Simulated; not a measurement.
# Mg on Ag(111): change of the work function, part 2 of 5

Wanted: Δφ(θ) for Mg/Ag(111), starting from the fcc site.

Plane-wave DFT, PBE, built-in PAW.

So far, work function, upper face (eV): step 2 (the clean slab) 4.47.

### 3. The covered slab, k-mesh 4×4×1, coverage 0.111 ML

System of this step: Mg/Ag(111). The cell holds 37 atoms: 36 Ag and 1 Mg. Cell: a = 8.676 Å, b = 8.676 Å, c = 27.657 Å, α = 90.0°, β = 90.0°, γ = 60.0°. Vacuum lies along c.

The clean slab as it ended is repeated in the plane and the adsorbate is set on one face; the cell's size fixes the coverage, and the k-mesh shrinks with it to keep the sampling density about even. Adsorbate and upper layers relax, since the dipole depends on the height.

File input.yaml:

```yaml
crystal:
  lattice:
    - [8.6762002052, 1.0e-10, 0.0]
    - [4.3381001025, 7.5138097861, 0.0]
    - [0.0, 0.0, 27.6572365163]
  atoms:
    - { symbol: Ag, position: [0.0, 0.0, 0.3254121212] }
    - { symbol: Ag, position: [0.1111111111, 0.1111111111, 0.4107916782] }
    - { symbol: Ag, position: [0.2222222222, 0.2222222222, 0.497158963] }
    - { symbol: Ag, position: [0.0, 0.0, 0.584340422] }
    - { symbol: Ag, position: [0.0, 0.3333333333, 0.3254121212] }
    - { symbol: Ag, position: [0.1111111111, 0.4444444444, 0.4107916782] }
    - { symbol: Ag, position: [0.2222222222, 0.5555555556, 0.497158963] }
    - { symbol: Ag, position: [0.0, 0.3333333333, 0.584340422] }
    - { symbol: Ag, position: [0.0, 0.6666666667, 0.3254121212] }
    - { symbol: Ag, position: [0.1111111111, 0.7777777778, 0.4107916782] }
    - { symbol: Ag, position: [0.2222222222, 0.8888888889, 0.497158963] }
    - { symbol: Ag, position: [0.0, 0.6666666667, 0.584340422] }
    - { symbol: Ag, position: [0.3333333333, 0.0, 0.3254121212] }
    - { symbol: Ag, position: [0.4444444444, 0.1111111111, 0.4107916782] }
    - { symbol: Ag, position: [0.5555555556, 0.2222222222, 0.497158963] }
    - { symbol: Ag, position: [0.3333333333, 0.0, 0.584340422] }
    - { symbol: Ag, position: [0.3333333333, 0.3333333333, 0.3254121212] }
    - { symbol: Ag, position: [0.4444444444, 0.4444444444, 0.4107916782] }
    - { symbol: Ag, position: [0.5555555556, 0.5555555556, 0.497158963] }
    - { symbol: Ag, position: [0.3333333333, 0.3333333333, 0.584340422] }
    - { symbol: Ag, position: [0.3333333333, 0.6666666667, 0.3254121212] }
    - { symbol: Ag, position: [0.4444444444, 0.7777777778, 0.4107916782] }
    - { symbol: Ag, position: [0.5555555556, 0.8888888889, 0.497158963] }
    - { symbol: Ag, position: [0.3333333333, 0.6666666667, 0.584340422] }
    - { symbol: Ag, position: [0.6666666667, 0.0, 0.3254121212] }
    - { symbol: Ag, position: [0.7777777778, 0.1111111111, 0.4107916782] }
    - { symbol: Ag, position: [0.8888888889, 0.2222222222, 0.497158963] }
    - { symbol: Ag, position: [0.6666666667, 0.0, 0.584340422] }
    - { symbol: Ag, position: [0.6666666667, 0.3333333333, 0.3254121212] }
    - { symbol: Ag, position: [0.7777777778, 0.4444444444, 0.4107916782] }
    - { symbol: Ag, position: [0.8888888889, 0.5555555556, 0.497158963] }
    - { symbol: Ag, position: [0.6666666667, 0.3333333333, 0.584340422] }
    - { symbol: Ag, position: [0.6666666667, 0.6666666667, 0.3254121212] }
    - { symbol: Ag, position: [0.7777777778, 0.7777777778, 0.4107916782] }
    - { symbol: Ag, position: [0.8888888889, 0.8888888889, 0.497158963] }
    - { symbol: Ag, position: [0.6666666667, 0.6666666667, 0.584340422] }
    - { symbol: Mg, position: [0.1111111111, 0.1111111111, 0.6745878788] }
kpoints:
  mp_grid: { grid: [4, 4, 1] }
hamiltonian:
  xc: pbe
scf:
  occupations: { method: fermi_dirac, width: 0.1 }
  convergence: { dr2_threshold: 1.0e-08 }
efield:
  axis: 3
  dipole_correction: true
  ramp_position: 0.97
  ramp_width: 0.06
relax:
  f_tol: 0.02
  max_steps: 60
  constraints:
    - { sites: [0, 1, 4, 5, 8, 9, 12, 13, 16, 17, 20, 21, 24, 25, 28, 29, 32, 33] }
output:
  bader: true
  write_potential: true
  write_density: true
  volumetric_format: npy
```

Started as:

```sh
$ dft run input.yaml --threads 4 --pin off --max-ram 12288MiB --backend cpu --events-out ev --progress --plain --runs-dir out
```

Numbers of over 12 decimals in the logs are rounded to 6 here.

Log:

```text
[...]
Crystal: 37 atoms, lattice volume = 1803.012 Å³
Basis set: ecut = 420 eV, 35355 PW (Γ), exchange–correlation on 120×120×384 points (8 copies of the dense FFT grid, shifted against one another)
Bands: 417, of which v1, the nominal top of the filled ones, is band 347 counted from 1 (346 counted from 0)
Symmetry: 6 space group operations
[...]
k-points: 4 of 16 (time reversal used)
[...]
SCF iter   1: F=—  HF=-275177.245735 eV  |F-HF|=—  |Δ(HF+E_count)|=         —  Δρ=1.32e-3  dr2=4.29e-1  ethr=1.77e-3  p=0.342 e·Å  D=3.43e-2 V/Å  ΔV_dip=-0.95 eV  dr2_dipole=1.83e-1  V_vac-E_F(+/−)=3.47/4.42 eV  ⟨swp⟩=6.2  Hψ=6417  notcnv=0  defer=173
[...]
SCF iter   9: F=-275177.268764 eV  HF=-275177.268764 eV  |F-HF|=1.09e-8  |Δ(HF+E_count)|=   4.60e-8  Δρ=5.74e-7  dr2=5.86e-9  ethr=1.44e-12  p=0.311 e·Å  D=3.12e-2 V/Å  ΔV_dip=-0.86 eV  dr2_dipole=6.08e-12  V_vac-E_F(+/−)=3.60/4.47 eV  ⟨swp⟩=9.0  Hψ=10131  notcnv=0
SCF 1 converged in 9 iterations: F = -275177.268764 eV  dr2 = 5.86e-9
[...]
relax step   1: F+E_penalty+E_count = -275177.26876356 eV  Δ(F+E_penalty+E_count) = +0.000e0 eV  max|allowed force component| = 6.453e-1 eV/Å  Δτ_max = 0.0000 Å  (9 SCF iters, accepted)
[...]
SCF iter   9: F=-275177.342527 eV  HF=-275177.342527 eV  |F-HF|=9.14e-9  |Δ(HF+E_count)|=   2.75e-8  Δρ=2.78e-7  dr2=1.65e-9  ethr=1.44e-12  p=0.314 e·Å  D=3.15e-2 V/Å  ΔV_dip=-0.87 eV  dr2_dipole=1.29e-11  V_vac-E_F(+/−)=3.60/4.47 eV  ⟨swp⟩=8.2  Hψ=9226  notcnv=0
SCF 2 converged in 9 iterations: F = -275177.342527 eV  dr2 = 1.65e-9
relax step   2: F+E_penalty+E_count = -275177.34252738 eV  Δ(F+E_penalty+E_count) = -7.376e-2 eV  max|allowed force component| = 5.002e-1 eV/Å  Δτ_max = 0.1371 Å  (9 SCF iters, accepted)
SCF iter   1: F=—  HF=-275177.396145 eV  |F-HF|=—  |Δ(HF+E_count)|=         —  Δρ=8.44e-4  dr2=2.01e-2  ethr=2.59e-5  p=0.314 e·Å  D=3.15e-2 V/Å  ΔV_dip=-0.87 eV  dr2_dipole=9.23e-6  V_vac-E_F(+/−)=3.60/4.47 eV  ⟨swp⟩=9.2  Hψ=7605  notcnv=0  defer=29
[...]
SCF iter   9: F=-275177.392963 eV  HF=-275177.392963 eV  |F-HF|=7.33e-9  |Δ(HF+E_count)|=   6.40e-8  Δρ=4.89e-7  dr2=4.34e-9  ethr=1.44e-12  p=0.318 e·Å  D=3.19e-2 V/Å  ΔV_dip=-0.88 eV  dr2_dipole=2.19e-11  V_vac-E_F(+/−)=3.59/4.47 eV  ⟨swp⟩=9.0  Hψ=9912  notcnv=0
SCF 3 converged in 9 iterations: F = -275177.392963 eV  dr2 = 4.34e-9
[...]
relax step   3: F+E_penalty+E_count = -275177.39296286 eV  Δ(F+E_penalty+E_count) = -5.044e-2 eV  max|allowed force component| = 1.668e-1 eV/Å  Δτ_max = 0.1949 Å  (9 SCF iters, accepted)
[...]
relax step   4: F+E_penalty+E_count = -275177.40045805 eV  Δ(F+E_penalty+E_count) = -7.495e-3 eV  max|allowed force component| = 2.487e-2 eV/Å  Δτ_max = 0.0426 Å  (9 SCF iters, accepted)
SCF iter   1: F=—  HF=-275177.399320 eV  |F-HF|=—  |Δ(HF+E_count)|=         —  Δρ=1.38e-4  dr2=3.20e-4  ethr=5.48e-7  p=0.314 e·Å  D=3.15e-2 V/Å  ΔV_dip=-0.87 eV  dr2_dipole=2.96e-6  V_vac-E_F(+/−)=3.59/4.47 eV  ⟨swp⟩=5.0  Hψ=4246  notcnv=0  defer=187
[...]
SCF iter   7: F=-275177.400940 eV  HF=-275177.400940 eV  |F-HF|=1.11e-9  |Δ(HF+E_count)|=   4.71e-9  Δρ=3.82e-7  dr2=5.52e-9  ethr=1.44e-12  p=0.314 e·Å  D=3.15e-2 V/Å  ΔV_dip=-0.87 eV  dr2_dipole=8.45e-10  V_vac-E_F(+/−)=3.59/4.47 eV  ⟨swp⟩=7.0  Hψ=11068  notcnv=0
SCF 5 converged in 7 iterations: F = -275177.400940 eV  dr2 = 5.52e-9
relax step   5: F+E_penalty+E_count = -275177.40094034 eV  Δ(F+E_penalty+E_count) = -4.823e-4 eV  max|allowed force component| = 1.876e-3 eV/Å  Δτ_max = 0.0078 Å  (7 SCF iters, accepted)
NSCF: frozen V_eff on 4 k-points
[...]
WARN: The output density's exchange-correlation potential varies sharply where the density is thin. Do not read a vacuum level from v_tot or v_xc, or from such a field of the output density. On a cell that repeats whose density bears no net charge and no dipole along the vacuum's axis use v_es (v_loc + v_h of the components); under efield.dipole_correction with no amplitude use v_es + v_field, which holds any externa [...]
SCF converged after 7 iterations
Free energy (F): -275177.400940 eV
[...]
Internal energy: -275177.015616 eV  (E = F + TS)
E sigma→0 (E₀):  -275177.208278 eV
Entropy (-TS):   -0.385324 eV (-10.414 meV/atom)
Fermi energy:    3.426692 eV
Dipole field:    D = 0.031550 V/Å  (p = 0.314364 e·Å, saw-weighted, corrected)
Work function:   Φ+ = 3.5936 eV   Φ− = 4.4661 eV
[...]
--- Forces (eV/Å), atoms counted from 1 ---
  atom   1  Ag    -0.02272696    -0.01312142    -0.15828466
  atom   2  Ag     0.00000000    -0.00000000     0.09325138
  atom   3  Ag    -0.00064698    -0.00037354     0.00187568
  atom   4  Ag    -0.00002713    -0.00001567    -0.00016860
  atom   5  Ag    -0.00000000     0.02624284    -0.15828466
  atom   6  Ag     0.01642409     0.01119743     0.14233899
  atom   7  Ag    -0.00033520     0.00019353    -0.00064930
  atom   8  Ag    -0.00000000     0.00003133    -0.00016860
  atom   9  Ag    -0.00666450     0.00384775    -0.13477836
  atom  10  Ag    -0.00148521    -0.01982239     0.14233899
  atom  11  Ag    -0.00000000     0.00074707     0.00187568
  atom  12  Ag    -0.00025523     0.00014736    -0.00042729
  atom  13  Ag     0.02272696    -0.01312142    -0.15828466
  atom  14  Ag     0.01790930     0.00862497     0.14233899
  atom  15  Ag     0.00000000    -0.00038706    -0.00064930
  atom  16  Ag     0.00002713    -0.00001567    -0.00016860
  atom  17  Ag     0.01290689     0.00745180    -0.13169074
  atom  18  Ag     0.00000000    -0.00000000     0.17632946
  atom  19  Ag     0.00033520     0.00019353    -0.00064930
  atom  20  Ag    -0.00048495    -0.00027998    -0.00049882
  atom  21  Ag     0.00000000    -0.01490359    -0.13169074
  atom  22  Ag     0.00148521    -0.01982239     0.14233899
  atom  23  Ag     0.00056015    -0.00032340    -0.00032728
  atom  24  Ag    -0.00000000     0.00055997    -0.00049882
  atom  25  Ag     0.00000000    -0.00769550    -0.13477836
  atom  26  Ag    -0.01790930     0.00862497     0.14233899
  atom  27  Ag     0.00064698    -0.00037354     0.00187568
  atom  28  Ag     0.00000000    -0.00029472    -0.00042729
  atom  29  Ag    -0.01290689     0.00745180    -0.13169074
  atom  30  Ag    -0.01642409     0.01119743     0.14233899
  atom  31  Ag    -0.00000000     0.00064681    -0.00032728
  atom  32  Ag     0.00048495    -0.00027998    -0.00049882
  atom  33  Ag     0.00666450     0.00384775    -0.13477836
  atom  34  Ag     0.00000000    -0.00000000     0.15181456
  atom  35  Ag    -0.00056015    -0.00032340    -0.00032728
  atom  36  Ag     0.00025523     0.00014736    -0.00042729
  atom  37  Mg    -0.00000000    -0.00000000    -0.00054517
  max |Σ_I F_I| component: 3.61e-5 eV/Å
--- Band table (eV) ---
  k-point 0: bands = [... 343 lower, 1.7424, 2.6608, 2.7557, 2.7557, 2.9319, 2.9319, 2.9539, 3.2434, ... 66 higher]
  k-point 1: bands = [... 343 lower, 2.3047, 2.4676, 2.5389, 2.7805, 3.2921, 3.7131, 3.7220, 3.9321, ... 66 higher]
  k-point 2: bands = [... 343 lower, 3.1316, 3.1325, 3.1509, 3.4991, 3.7393, 3.7934, 3.7957, 3.8329, ... 66 higher]
  k-point 3: bands = [... 343 lower, 3.2510, 3.2970, 3.3209, 3.5109, 3.6152, 3.7485, 3.8021, 3.9183, ... 66 higher]
--- Relaxed structure (5 steps of the walk, 5 accepted, 0 SCFs on fresh bases) ---
  F+E_penalty+E_count = -275177.40094034 eV   max|allowed force component| = 1.876e-3 eV/Å
  atoms:
    - { symbol: Ag, position: [1.1111113280699717e-11, 1.1111113280699722e-11, 0.325412] }
    - { symbol: Ag, position: [0.111111, 0.111111, 0.410792] }
    - { symbol: Ag, position: [0.222186, 0.222186, 0.497055] }
    - { symbol: Ag, position: [-0.00164063, -0.00164063, 0.584128] }
    - { symbol: Ag, position: [1.1111084274872951e-11, 0.333333, 0.325412] }
    - { symbol: Ag, position: [0.111111, 0.444444, 0.410792] }
    - { symbol: Ag, position: [0.222682, 0.555326, 0.497661] }
    - { symbol: Ag, position: [-0.00164063, 0.336615, 0.584128] }
    - { symbol: Ag, position: [-2.2222224060897133e-11, 0.666667, 0.325412] }
    - { symbol: Ag, position: [0.111111, 0.777778, 0.410792] }
    - { symbol: Ag, position: [0.222186, 0.888962, 0.497055] }
    - { symbol: Ag, position: [-0.000232084, 0.666783, 0.584426] }
    - { symbol: Ag, position: [0.333333, 1.1111113280699722e-11, 0.325412] }
    - { symbol: Ag, position: [0.444444, 0.111111, 0.410792] }
    - { symbol: Ag, position: [0.555326, 0.222682, 0.497661] }
    - { symbol: Ag, position: [0.336615, -0.00164063, 0.584128] }
    - { symbol: Ag, position: [0.333333, 0.333333, 0.325412] }
    - { symbol: Ag, position: [0.444444, 0.444444, 0.410792] }
    - { symbol: Ag, position: [0.555326, 0.555326, 0.497661] }
    - { symbol: Ag, position: [0.333167, 0.333167, 0.585400] }
    - { symbol: Ag, position: [0.333333, 0.666667, 0.325412] }
    - { symbol: Ag, position: [0.444444, 0.777778, 0.410792] }
    - { symbol: Ag, position: [0.555434, 0.888950, 0.497016] }
    - { symbol: Ag, position: [0.333167, 0.666999, 0.585400] }
    - { symbol: Ag, position: [0.666667, -2.2222204306928902e-11, 0.325412] }
    - { symbol: Ag, position: [0.777778, 0.111111, 0.410792] }
    - { symbol: Ag, position: [0.888962, 0.222186, 0.497055] }
    - { symbol: Ag, position: [0.666783, -0.000232084, 0.584426] }
    - { symbol: Ag, position: [0.666667, 0.333333, 0.325412] }
    - { symbol: Ag, position: [0.777778, 0.444444, 0.410792] }
    - { symbol: Ag, position: [0.888950, 0.555434, 0.497016] }
    - { symbol: Ag, position: [0.666999, 0.333167, 0.585400] }
    - { symbol: Ag, position: [0.666667, 0.666667, 0.325412] }
    - { symbol: Ag, position: [0.777778, 0.777778, 0.410792] }
    - { symbol: Ag, position: [0.888950, 0.888950, 0.497016] }
    - { symbol: Ag, position: [0.666783, 0.666783, 0.584426] }
    - { symbol: Mg, position: [0.111111, 0.111111, 0.661955] }
--- Bader charges: 37 sites ---
  site symbol  charge [e]  shift [e]
     0     Ag     -0.0127     0.0000
     1     Ag      0.0202     0.0000
     2     Ag      0.0055     0.0000
     3     Ag     -0.2577     0.0001
     4     Ag     -0.0127     0.0000
     5     Ag      0.0167     0.0000
     6     Ag      0.0137     0.0000
     7     Ag     -0.2577     0.0001
     8     Ag     -0.0172     0.0000
     9     Ag      0.0167     0.0000
    10     Ag      0.0055     0.0000
    11     Ag     -0.0259     0.0000
    12     Ag     -0.0127     0.0000
    13     Ag      0.0167     0.0000
    14     Ag      0.0137     0.0000
    15     Ag     -0.2577     0.0001
    16     Ag     -0.0165     0.0000
    17     Ag      0.0155     0.0000
    18     Ag      0.0137     0.0000
    19     Ag     -0.0331     0.0000
    20     Ag     -0.0165     0.0000
    21     Ag      0.0167     0.0000
    22     Ag      0.0052     0.0000
    23     Ag     -0.0331     0.0000
    24     Ag     -0.0172     0.0000
    25     Ag      0.0167     0.0000
    26     Ag      0.0055     0.0000
    27     Ag     -0.0259     0.0000
    28     Ag     -0.0165     0.0000
    29     Ag      0.0167     0.0000
    30     Ag      0.0052     0.0000
    31     Ag     -0.0331     0.0000
    32     Ag     -0.0172     0.0000
    33     Ag      0.0120     0.0000
    34     Ag      0.0052     0.0000
    35     Ag     -0.0259     0.0000
    36     Mg      0.8679     0.0003
  estimated error of the sums over rays = 2.9e-4 e
```

It took 12 min on 4 threads of Arm Neoverse V1, shared host; peak memory 8.4 GiB.

Relaxation path:

| step | energy less that of the first step (eV) | largest force component (eV/Å) |
| --- | --- | --- |
| 1 | 0.0000 | 0.6453 |
| 2 | -0.0738 | 0.5002 |
| 3 | -0.1242 | 0.1668 |
| 4 | -0.1317 | 0.0249 |
| 5 | -0.1322 | 0.0019 |

The run keeps the 6 symmetry operations that it works with, so distortions that break them were not tested.

The atoms that moved most (Å):

| atom | dx | dy | dz | length |
| --- | --- | --- | --- | --- |
| Mg37 | 0.000 | 0.000 | -0.349 | 0.349 |
| Ag20 | -0.002 | -0.001 | 0.029 | 0.029 |
| Ag24 | 0.000 | 0.002 | 0.029 | 0.029 |
| Ag32 | 0.002 | -0.001 | 0.029 | 0.029 |
| Ag4 | -0.021 | -0.012 | -0.006 | 0.025 |
| Ag8 | 0.000 | 0.025 | -0.006 | 0.025 |
| Ag16 | 0.021 | -0.012 | -0.006 | 0.025 |
| Ag15 | 0.000 | 0.003 | 0.014 | 0.014 |

The relaxed structure:

```xyz
37
Lattice="8.6762 0.0000 0.0000 4.3381 7.5138 0.0000 0.0000 0.0000 27.6572" Properties=species:S:1:pos:R:3
Ag    0.0000    0.0000    9.0000
Ag    1.4460    0.8349   11.3614
Ag    2.8916    1.6695   13.7472
Ag   -0.0214   -0.0123   16.1554
Ag    1.4460    2.5046    9.0000
Ag    2.8921    3.3395   11.3614
Ag    4.3411    4.1726   13.7639
Ag    1.4460    2.5293   16.1554
Ag    2.8921    5.0092    9.0000
Ag    4.3381    5.8441   11.3614
Ag    5.7841    6.6795   13.7472
Ag    2.8906    5.0101   16.1636
Ag    2.8921    0.0000    9.0000
Ag    4.3381    0.8349   11.3614
Ag    5.7841    1.6732   13.7639
Ag    2.9134   -0.0123   16.1554
Ag    4.3381    2.5046    9.0000
Ag    5.7841    3.3395   11.3614
Ag    7.2272    4.1726   13.7639
Ag    4.3359    2.5034   16.1905
Ag    5.7841    5.0092    9.0000
Ag    7.2302    5.8441   11.3614
Ag    8.6754    6.6794   13.7461
Ag    5.7841    5.0117   16.1905
Ag    5.7841    0.0000    9.0000
Ag    7.2302    0.8349   11.3614
Ag    8.6767    1.6695   13.7472
Ag    5.7841   -0.0017   16.1636
Ag    7.2302    2.5046    9.0000
Ag    8.6762    3.3395   11.3614
Ag   10.1222    4.1734   13.7461
Ag    7.2323    2.5034   16.1905
Ag    8.6762    5.0092    9.0000
Ag   10.1222    5.8441   11.3614
Ag   11.5691    6.6794   13.7461
Ag    8.6777    5.0101   16.1636
Mg    1.4460    0.8349   18.3079
```

This step gave:

| Item | Value |
| --- | --- |
| energy at zero smearing | -275177.2083 eV |
| work function, upper face | 3.594 eV |
| work function, lower face | 4.466 eV |
| dipole along the normal | 0.3144 e·Å |
| step between the vacuum levels | -0.8726 eV |

Running mean over 2.361 Å of the planar mean; the ramp of the sawtooth is left out. Table of electron's electrostatic potential energy less the Fermi level by z:

| z (Å) | electron's electrostatic potential energy less the Fermi level (eV) |
| --- | --- |
| 4 | 4.47 |
| 5 | 4.46 |
| 6 | 4.39 |
| 7 | 3.48 |
| 8 | -2.25 |
| 9 | -5.86 |
| 10 | -6.04 |
| 11 | -6.06 |
| 12 | -5.91 |
| 13 | -5.87 |
| 14 | -5.96 |
| 15 | -5.66 |
| 16 | -5.94 |
| 17 | -3.90 |
| 18 | 1.53 |
| 19 | 2.70 |
| 20 | 3.37 |
| 21 | 3.56 |
| 22 | 3.59 |
| 23 | 3.59 |
| 24 | 3.59 |

The relaxation took 5 steps and lowered the energy by 0.13 eV; the largest force on the free atoms ends at 0.0019 eV/Å.

The covered face has 3.59 eV, -0.88 eV against the clean one; the bare back face has moved by +0.02 eV, a measure of how thin the slab is.

(Continued in part 3 of 5.)

[Logs are printed without paths, hosts, clocks, repeated set-up lines and the standing remarks that a program may print on its own settings, such as how far it seeks lower states.]

[Hosts, paths, dates, database ids (printed as entryN), source tags and the programs' standing remarks are cut or masked in the printed files.]

[Maps of the electrostatic potential energy from the program leave out the sawtooth potential of an applied field or a dipole correction, so their vacuum need not be flat; planar profiles and work functions include it.]
